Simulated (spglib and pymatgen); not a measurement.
Space group Cmce (No. 64); a = 16.973 Å, b = 6.239 Å, c = 6.246 Å, α = β = γ = 90.00°

| atom | site | symmetry | x | y | z |
|---|---|---|---|---|---|
| Co | 8d | 2.. | 0.4202 | 0.0000 | 0.0000 |
| Sn | 8f | m.. | 0.0000 | 0.1631 | 0.1626 |
| Sn | 16g | 1 | 0.1649 | 0.3118 | 0.3091 |

**Question.** Decompose the zone-centre vibrations into irreducible representations and say which are IR or Raman active.

**Answer.** Point group mmm, 16 atoms in the primitive cell, 48 modes. Γ = 6Ag + 6B1g + 6B2g + 6B3g + 5Au + 7B1u + 7B2u + 5B3u. Acoustic: B1u + B2u + B3u. IR active: 6B1u + 6B2u + 4B3u. Raman active: 6Ag + 6B1g + 6B2g + 6B3g. Silent: 5Au. (Labels as in phonopy's character tables, standard setting.)

Coordinates from mp-1183777 of the Materials Project (computed, not measured). By spglib and pymatgen, symprec 0.01 Å.
